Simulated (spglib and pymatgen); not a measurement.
# ScMn2: one structure

The cell below is in an arbitrary setting: basis, origin, orientation and order of atoms are not standard.

```
CELL_PARAMETERS angstrom
     -5.34236     0.00000    -8.23470
      2.67118     4.62662     0.00000
      5.34236     0.00000     0.00000
ATOMIC_POSITIONS crystal
  Mn 0.06273 0.22843 0.99291
  Mn 0.06273 0.71549 0.50585
  Mn 0.56273 0.05745 0.32193
  Mn 0.31273 0.88647 0.41389
  Mn 0.06273 0.71549 0.99291
  Mn 0.81273 0.88647 0.91389
  Mn 0.56273 0.05745 0.83487
  Mn 0.56273 0.54451 0.83487
  Sc 0.87868 0.21980 0.31317
  Sc 0.74678 0.55314 0.51461
  Sc 0.37868 0.55314 0.14651
  Sc 0.24678 0.21980 0.68127
```

Question: Determine the space group and list the independent atoms.

Answer: Hexagonal, point group 6/mmm, Pearson symbol hP12; the primitive cell holds 12 atoms. Sites, in one of the equivalent choices of origin:

Space group P6₃/mmc (No. 194); a = 5.342 Å, b = 5.342 Å, c = 8.235 Å, α = 90.00°, β = 90.00°, γ = 120.00°

| atom | site | symmetry | x | y | z |
|---|---|---|---|---|---|
| Sc | 4f | 3m. | 0.3333 | 0.6667 | 0.0659 |
| Mn | 2a | -3m. | 0.0000 | 0.0000 | 0.0000 |
| Mn | 6h | mm2 | 0.3420 | 0.1710 | 0.2500 |

The structure is the DFT-relaxed one (GGA, GGA+U or r2SCAN) of Materials Project entry mp-2039. Analysis: spglib and pymatgen, 0.01 Å.
